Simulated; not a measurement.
# GaF (built on the sites of a database entry of TlF): phonons and vibrational spectra, part 3 of 3

How does GaF (built on the sites of a database entry of TlF) vibrate, and is this structure a minimum?

DFT LDA, scalar-relativistic, plane waves, PAW.

So far. Step 3 (Tight relaxation): The forces vanish by symmetry and the pressure is 0.000 GPa, within the tolerances set. The cell now holds 16.05 Å³/atom. Within 0.01 Å the structure now has space group Fm-3m, not the I4/mmm of the start. Step 5 (Linear response at the zone centre): Before it was imposed, the acoustic sum rule was missed by 4.4e-4 eV/Å² and the charge sum rule by 5.6e-4 e. The relaxed cell has a = 5.045 Å (conventional setting).

The structure was built from a prototype and need not be the compound's stable phase.

## (6) Response at finite wavevector

Stability and thermal properties need the whole zone. Linear response on a 2×2×2 q mesh gives force constants as far as a supercell of that size would, and the tensors from the zone-centre run are typed in so that the long-range dipole term is interpolated apart.

Input file input.yaml:

```yaml
crystal:
  lattice:
    - [-1.7835583772, 1.7835583772, 2.5229296569]
    - [1.7835583772, -1.7835583772, 2.5229296569]
    - [1.7835583772, 1.7835583772, -2.5229296569]
  atoms:
    - { symbol: Ga, position: [0.0, 0.0, 0.0] }
    - { symbol: F, position: [0.5, 0.5, 0.0] }
kpoints:
  mp_grid: { grid: [16, 16, 16] }
hamiltonian:
  xc: lda
scf:
  occupations: { method: fixed }
output:
  eigenvalues: true
phonons:
  method: dfpt
  qmesh: [2, 2, 2]
  temperatures: { t_max: 1000, t_step: 50 }
  qpath:
    path:
      - [[0.0, 0.0, 0.0], [0.0, 0.0, 0.49996054], [2.959e-05, 0.25000986, 0.37494081]]
      - [[-0.37497041, 0.37497041, 0.37497041], [0.0, 0.0, 0.0], [5.919e-05, 0.50001973, -5.919e-05], [-0.24998027, 0.24998027, 0.49996054], [0.0, 0.0, 0.49996054]]
    npoints: 10
  non_analytic_term:
    high_frequency_dielectric_tensor: [[8.6008, 0.0, 0.0], [0.0, 8.6008, 0.0], [0.0, 0.0, 8.5973]]
    born_effective_charges:
      - { species: Ga, tensor: [[1.9214, 0.0, 0.0], [0.0, 1.9214, 0.0], [0.0, 0.0, 1.919]] }
      - { species: F, tensor: [[-1.9214, 0.0, 0.0], [0.0, -1.9214, 0.0], [0.0, 0.0, -1.919]] }
    source: "zone-centre run at this cell"
```

The run is started by

```sh
dft run input.yaml --threads 4 --pin off --max-ram 7168MiB --backend cpu --events-out ev --progress --plain --runs-dir out
```

Numbers of over 12 decimals in the logs are rounded to 6 here.

Output:

```text
[...]
Crystal: 2 atoms, lattice volume = 32.103 Å³
Basis set: ecut = 420 eV, 609 PW (Γ), exchange–correlation on 48×48×48 points (8 copies of the dense FFT grid, shifted against one another)
Bands: 14, of which v1, the nominal top of the filled ones, is band 10 counted from 1 (9 counted from 0)
Symmetry: 16 space group operations
k-points: 349 of 4096
[...]
SCF iter   1: F=—  HF=-4500.558586 eV  |F-HF|=—  |Δ(HF+E_count)|=         —  Δρ=1.07e-2  dr2=2.35e-2  ethr=1.77e-3  ⟨swp⟩=4.2  Hψ=22397  notcnv=0  defer=463
[...]
SCF iter   8: F=-4500.552418 eV  HF=-4500.552418 eV  |F-HF|=1.82e-12  |Δ(HF+E_count)|=  6.73e-11  Δρ=5.90e-8  dr2=4.81e-13  ethr=1.00e-12  ⟨swp⟩=6.1  Hψ=24890  notcnv=0
SCF 1 converged in 8 iterations: F = -4500.552418 eV  dr2 = 4.81e-13
[...]
DFPT response loops at q = (0, 0, 0) (fractional): preconditioner auto → none (the input reference at scf.mixing.eps_inf says where Resta's filter doesn't serve); β = 0.50; Broyden in place of MSR1
[...]
SCF converged after 8 iterations
Free energy (F): -4500.552418 eV
[...]
Internal energy: -4500.552418 eV  (E = F + TS)
E sigma→0 (E₀):  -4500.552418 eV
Fermi energy:    5.591510 eV
[...]
--- Band table (eV; the first three rows and the last of 349) ---
  k-point 0: bands = [... 6 lower, 0.1381, 1.3211, 1.3211, 1.3220, 14.4678, 14.4712, 14.4712, 17.6601]
  k-point 1: bands = [... 6 lower, -0.0539, 1.3023, 1.3032, 1.6138, 13.9301, 14.1881, 14.1911, 16.9319]
  k-point 2: bands = [... 6 lower, -0.3595, 1.2478, 1.2487, 2.2035, 12.7000, 13.6399, 13.6424, 15.8898]
  k-point 348: bands = [... 6 lower, -0.3402, 0.7826, 0.7826, 3.0877, 8.9847, 12.0971, 12.0971, 12.8279]
--- Phonons (Γ-DFPT): 4 representative perturbations + reference (Σ response iterations 14) ---
  ASR residual: 2.616e-5 → 0.000e0 eV/Å²; symmetrization residual: 1.073e-6 eV/Å²
  ASR residual per site (eV/Å²): 8.90e-6 2.62e-5
  Γ frequencies (cm⁻¹): -93.21 -93.21 -93.12 0.00 0.00 0.00
--- Phonons (arbitrary-q DFPT): 4 irreducible q on the 2×2×2 mesh ---
  q = [0.0000, 0.0000, 0.0000] (star 1, of the zone-centre solve; hermiticity 4.50e-6, symmetrization 4.28e-12): -93.21 -93.21 -93.12 -0.00 -0.00 0.00
  q = [0.0000, 0.0000, -0.5000] (star 2, 4 solved perturbations in 3438 linear systems a pass and spin channel, the states on 1098 of 4096 k-point pairs; hermiticity 6.54e-7, symmetrization 1.09e-8): -217.68 -158.55 -158.45 57.54 57.60 100.90
  q = [0.0000, -0.5000, 0.0000] (star 4, 6 solved perturbations on 1098 of 4096 k-point pairs; hermiticity 1.55e-6, symmetrization 8.33e-7): 5.44 5.86 115.36 115.53 152.73 234.32
[...]
sum rule: each row above includes the acoustic sum rule's correction from the zone centre's row sums; it moved no ω² by more than (0.61 cm⁻¹)²
  mesh force constants: q→R imaginary residual 7.05e-40; ASR residual 2.616e-5 → 0.000e0 eV/Å²; symmetrization residual 8.882e-16 eV/Å²
  interpolated dispersion: 63 rows × 6 modes
  density of states and harmonic sums: on the 22×22×24 q-mesh, interpolated from the force constants of a 2×2×2 supercell (with the dipole–dipole term of supplied tensors)
  largest difference from the sums on the solved wave vectors: F 1.16e-1 eV, S 1.33e-4 and C_V 1.19e-5 eV/K
  zero-point energy: 0.022888 eV/cell   skipped modes (ω ≤ 0): 5711, of them read as no rigid motion or as one in doubt: 5708 (1.882e0 modes/cell left out, lowest -217.68 cm⁻¹)   left out of the sums: 3.14e-1 of the cell's modes: C_V's classical limit lies that fraction below 3 k_B per atom; for a crystal, a wire or a layer, F and S can be off by more, and a phonons.interpolated_qmesh denser along its periods is the remedy for the sampling
```

The job ended after 2.3 min (4 threads of Arm Neoverse V1, shared host; peak memory 1.4 GiB; 8.8 min of CPU time).

This step gave:

```yaml
sum_rule_residual_before_enforcement: 2.62e-5 eV/Å²
lowest_frequency_on_the_path: -217.7 cm⁻¹
highest_frequency_on_the_path_or_at_a_solved_wavevector: 234.3 cm⁻¹
lowest_mode_on_the_q_mesh_acoustic_modes_at_gamma_apart: -217.7 cm⁻¹
```

Frequencies (cm⁻¹) solved at each irreducible wavevector; negative means imaginary. Frequencies by wavevector, by row:

| q in reciprocal lattice units | star | mode 1 | mode 2 | mode 3 | mode 4 | mode 5 | mode 6 |
| --- | --- | --- | --- | --- | --- | --- | --- |
| 0 0 0 | 1 | -93.2 | -93.2 | -93.1 | 0 | 0 | 0 |
| 0 0 -0.5 | 2 | -217.7 | -158.6 | -158.4 | 57.5 | 57.6 | 100.9 |
| 0 -0.5 0 | 4 | 5.4 | 5.9 | 115.4 | 115.5 | 152.7 | 234.3 |
| -0.5 -0.5 -0.5 | 1 | -217.7 | -158.5 | -158.5 | 57.5 | 57.5 | 100.9 |

Interpolated from a 2×2×2 q mesh, rough between the solved points, with the LO-TO term (at Γ the limit along the path; where Γ stands inside the path, tables give the limit on arrival). The phonon branches at the labelled points (cm⁻¹):

| point | branch 1 | branch 2 | branch 3 | branch 4 | branch 5 | branch 6 |
| --- | --- | --- | --- | --- | --- | --- |
| Γ | -93 | -93 | 0 | 0 | 0 | 188 |
| halfway | -46 | -46 | 36 | 68 | 68 | 126 |
| X | -218 | -159 | -158 | 58 | 58 | 101 |
| halfway | -202 | -150 | -138 | 53 | 71 | 100 |
| U | -158 | -126 | -64 | 38 | 95 | 97 |
| jump to K | -158 | -126 | -64 | 38 | 95 | 97 |
| halfway | -73 | 43 | 46 | 104 | 109 | 192 |
| Γ | -93 | -93 | 0 | 0 | 0 | 188 |
| halfway | -53 | -53 | 72 | 72 | 111 | 211 |
| L | 5 | 6 | 115 | 116 | 153 | 234 |
| halfway | -58 | -55 | 28 | 60 | 131 | 154 |
| W | -142 | -142 | -80 | 67 | 87 | 87 |
| halfway | -190 | -143 | -126 | 63 | 69 | 98 |
| X | -218 | -159 | -158 | 58 | 58 | 101 |

The phonon branches as a text plot (rows in cm⁻¹):

```
    225 |                                    *******
    206 |                                 ***       *
    187 |***                   ***********           *
    168 |   *                **
    150 |    **             *                  ****** *
    131 |      *                             **      ***
    112 |       **         ******           *  ****    **
     93 |         ************** *         * **    *    *********
     74 |    ***       **  *      **      * *       *  *  *****
     55 |   *** *********    ***    *    * *         ** **   ****
     37 |  *   *         **    ***** *    *         *****
     18 | *                * **  *  **  **        ****
     -1 |*                  *         **        ***
    -20 |                                      *
    -39 |    ***                  **         **
    -58 |   *             * *              **         *
    -76 |  *    *            ********    **              ***
    -95 |**     **       *  *       *****              *    *
   -114 |        *      *  *                            *    *
   -133 |         **   ****                              ******
   -152 |        *  ****  *                                *  ***
   -171 |                *                                  **
   -189 |         **    *
   -208 |           ****                                      ***
         Γ           X  U|K            Γ         L        W     X
```

Tetrahedra on a 22×22×24 mesh, mean over bins of 5 cm-1. Interpolated from a 2×2×2 q mesh, rough between the solved points. The phonon density of states by wavenumber; read off at these points:

wavenumber (cm⁻¹), phonon density of states (1/cm⁻¹/cell) and a bar:
```
     -218     0.0001 
     -208     0.0011 #
     -192     0.0019 #
     -182     0.0023 ##
     -168     0.0031 ##
     -158     0.0042 ###
     -142     0.0089 ######
     -132     0.0129 #########
     -118     0.0123 ########
     -108     0.0118 ########
      -92     0.0118 ########
      -82     0.0143 ##########
      -72     0.0219 ###############
      -68     0.0195 #############
      -58     0.0136 #########
      -48     0.0110 #######
      -32     0.0092 ######
      -22     0.0074 #####
       -8     0.0063 ####
        2     0.0066 #####
       18     0.0110 #######
       28     0.0240 ################
       38     0.0324 ######################
       42     0.0309 #####################
       52     0.0319 ######################
       58     0.0439 ##############################
       68     0.0313 #####################
       78     0.0306 #####################
       88     0.0289 ####################
      102     0.0352 ########################
      112     0.0269 ##################
      128     0.0184 #############
      138     0.0148 ##########
      152     0.0064 ####
      162     0.0057 ####
      178     0.0070 #####
      188     0.0101 #######
      192     0.0115 ########
      202     0.0064 ####
      212     0.0044 ###
      228     0.0019 #
      238     0.0000
```

The partial phonon density of states has structure finer than the step of the table below, so its rows give means over 20 cm⁻¹, whole bins alone (the curve runs from -226 to 251 cm⁻¹). Peaks (cm⁻¹: height): F -109.3: 0.0145, 106.9: 0.0134, 191.0: 0.00766; Ga -28.2: 0.0116, 55.9: 0.0262, 106.9: 0.0223.

Phonopy on the run's constants, 19x19x21 mesh, Gaussian sigma 3.4 cm-1. Interpolated from a 2×2×2 q mesh, rough between the solved points. Table of partial phonon density of states by wavenumber; means over each step; values in 1/cm⁻¹/cell:

| wavenumber (cm⁻¹) | F | Ga |
| --- | --- | --- |
| -200 | 0.00216 | 0 |
| -180 | 0.00368 | 5.0e-6 |
| -160 | 0.00637 | 3.6e-5 |
| -140 | 0.0100 | 1.1e-4 |
| -120 | 0.0125 | 2.9e-4 |
| -100 | 0.0129 | 7.2e-4 |
| -80 | 0.0107 | 0.00145 |
| -60 | 0.00740 | 0.00286 |
| -40 | 0.00497 | 0.00683 |
| -20 | 0.00255 | 0.00972 |
| 0 | 6.6e-4 | 0.00370 |
| 20 | 0.00266 | 0.0130 |
| 40 | 0.00476 | 0.0200 |
| 60 | 0.00807 | 0.0251 |
| 80 | 0.0105 | 0.0173 |
| 100 | 0.0123 | 0.0180 |
| 120 | 0.00900 | 0.0182 |
| 140 | 0.00552 | 0.00985 |
| 160 | 0.00530 | 0.00144 |
| 180 | 0.00577 | 7.0e-4 |
| 200 | 0.00632 | 5.1e-4 |
| 220 | 0.00485 | 1.7e-4 |
| 240 | 5.9e-4 | 8.6e-6 |

Second derivatives of the energy by pair, one row for each kind of neighbour of each atom listed. Each entry sums the pair over the periodic images of the supercell that the q mesh stands for, and in a polar crystal it holds the long-range dipole part too. Force constants by pair, by row:

| atom | neighbour | distance (Å) | third of the trace (eV/Å²) | along the pair's line (eV/Å²) |
| --- | --- | --- | --- | --- |
| Ga1 | itself | 0 | 1.454 | – |
| Ga1 | F | 2.522 | 0.0959 | 0.1694 |
| Ga1 | F | 2.523 | 0.0957 | 0.1688 |
| Ga1 | Ga | 3.567 | -0.2313 | -1.383 |
| Ga1 | Ga | 3.568 | -0.2309 | -1.381 |
| Ga1 | F | 4.369 | -0.0492 | -0.0492 |
| Ga1 | Ga | 5.045 | -0.5449 | -0.5454 |
| F2 | itself | 0 | 0.0443 | – |
| F2 | Ga | 2.522 | 0.0959 | 0.1694 |
| F2 | Ga | 2.523 | 0.0957 | 0.1688 |
| F2 | F | 3.567 | 0.2225 | -0.1299 |
| F2 | F | 3.568 | 0.2223 | -0.13 |
| F2 | Ga | 4.369 | -0.0492 | -0.0492 |
| F2 | F | 5.045 | -1.855 | -1.856 |

Symmetry leaves 4 wavevectors to solve. The lowest mode among them, the acoustic zeros apart, lies at q = (0, 0, -0.5) and is imaginary, 217.7i cm⁻¹, so the energy falls along it.

## (7) Another isotope

An isotope changes the mass and not the force constants, so no new electronic calculation is needed; the shifts show which modes move this element.

The same force constants with the mass of Ga changed from 69.723 to 70.925 u (phonopy, no LO-TO term). Both lists are sorted by frequency; levels can cross, so a row need not hold one and the same mode. Modes under 3 cm⁻¹ are left out. Isotope shifts, by row:

| q | rank | natural mass (cm⁻¹) | changed mass (cm⁻¹) |
| --- | --- | --- | --- |
| 0 0 0 | 1 | -93.21 | -93.04 |
| 0 0 0 | 2 | -93.21 | -93.04 |
| 0 0 0 | 3 | -93.12 | -92.95 |
| 0 0 -0.5 | 1 | -217.7 | -217.7 |
| 0 0 -0.5 | 2 | -158.6 | -158.5 |
| 0 0 -0.5 | 3 | -158.4 | -158.4 |
| 0 0 -0.5 | 4 | 57.54 | 57.06 |
| 0 0 -0.5 | 5 | 57.6 | 57.12 |
| 0 0 -0.5 | 6 | 100.9 | 100 |
| 0 -0.5 0 | 1 | 5.44 | 5.39 |
| 0 -0.5 0 | 2 | 5.86 | 5.81 |
| 0 -0.5 0 | 3 | 115.4 | 115.4 |
| 0 -0.5 0 | 4 | 115.5 | 115.5 |
| 0 -0.5 0 | 5 | 152.7 | 151.4 |
| 0 -0.5 0 | 6 | 234.3 | 234.3 |
| -0.5 -0.5 -0.5 | 1 | -217.7 | -217.7 |
| -0.5 -0.5 -0.5 | 2 | -158.5 | -158.4 |
| -0.5 -0.5 -0.5 | 3 | -158.5 | -158.4 |
| -0.5 -0.5 -0.5 | 4 | 57.53 | 57.05 |
| -0.5 -0.5 -0.5 | 5 | 57.53 | 57.05 |
| -0.5 -0.5 -0.5 | 6 | 100.9 | 100 |

A mode of this element alone would shift by -0.85 %.

## (8) Summary of results

```
space group after relaxation (within 0.01 Å)            : Fm-3m
volume per atom                                         : 16.1 Å³
gap on the k-mesh                                       : 0.790 eV
highest optical mode at the zone centre (no LO-TO term) : -93.1 cm⁻¹
top of the zone-centre spectrum with the field          : 188 cm⁻¹
lowest optical zone-centre mode                         : -93.2 cm⁻¹
mean high-frequency dielectric constant                 : 8.60
largest Born charge (third of the trace)                : 1.92 e
lowest mode on the q mesh (acoustic modes at Γ apart)   : -218 cm⁻¹
highest frequency on the path or at a solved wavevector : 234 cm⁻¹
imaginary modes on the 2×2×2 q mesh                     : yes
```

In words: Modes are clearly imaginary (beyond 10i cm⁻¹) at 3 of the 4 irreducible wavevectors, most at q = (0, 0, -0.5) (217.7i cm⁻¹), so this structure is not a minimum of the energy. Without the field, the optical modes at Γ span -93 to -93 cm⁻¹ (negative means imaginary). With the macroscopic field of the longitudinal modes the top of the zone-centre spectrum lies at 188 cm⁻¹, against -93 cm⁻¹ without it. With the field response the log warns that the k mesh is coarse for the force constants too, so the frequencies may not be converged. The q mesh stands for a supercell only 7.1 Å across, so branches between the solved wavevectors are rough. The relaxed cell left the space group of the starting entry, even within 0.1 Å, so it may not be the phase that the entry, or a measurement on it, describes. The starting cell was built on a prototype and not taken from a measurement, so the phase need not exist. These are harmonic frequencies at zero temperature: anharmonic shifts, linewidths and thermal expansion are left out.

[Logs are printed without paths, hosts, clocks, repeated set-up lines and the standing remarks that a program may print on its own settings, such as how far it seeks lower states.]

[Hosts, paths, dates, database ids (printed as entryN), source tags and the programs' standing remarks are cut or masked in the printed files.]
